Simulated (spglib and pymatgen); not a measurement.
## YRe$_{2}$ in P6₃/mmc

```cif
data_Re8Y4
_chemical_formula_sum 'Y4 Re8'
_space_group_name_H-M_alt 'P63/mmc'
_space_group_IT_number 194
_space_group_name_Hall '-P 6c 2c'
_cell_length_a 5.41226
_cell_length_b 5.41226
_cell_length_c 8.82138
_cell_angle_alpha 90.000
_cell_angle_beta 90.000
_cell_angle_gamma 120.000
loop_
_atom_site_label
_atom_site_type_symbol
_atom_site_symmetry_multiplicity
_atom_site_Wyckoff_symbol
_atom_site_fract_x
_atom_site_fract_y
_atom_site_fract_z
_atom_site_occupancy
Y1 Y 4 f 0.33333 0.66667 0.06251 1
Re1 Re 6 h 0.34171 0.17085 0.25000 1
Re2 Re 2 a 0.00000 0.00000 0.00000 1
```

Question: Describe the stacking of atomic layers parallel to (001) and the surface mesh of an ideal cut.

Answer: Surface mesh 5.412 Å × 5.412 Å, angle 120.0°, area 25.37 Å². The stacking repeats (up to a lateral shift) every 8.821 Å. Layers (atoms within 0.1 Å grouped), per mesh:

```csv
layer,height (Å),atoms,gap to next (Å)
1,0.00,Re3,1.65
2,1.65,Y,0.55
3,2.21,Re,0.55
4,2.76,Y,1.65
5,4.41,Re3,1.65
6,6.06,Y,0.55
7,6.62,Re,0.55
8,7.17,Y,1.65
```

Structure: Materials Project mp-570923, relaxed with DFT. By spglib and pymatgen, symprec 0.01 Å.
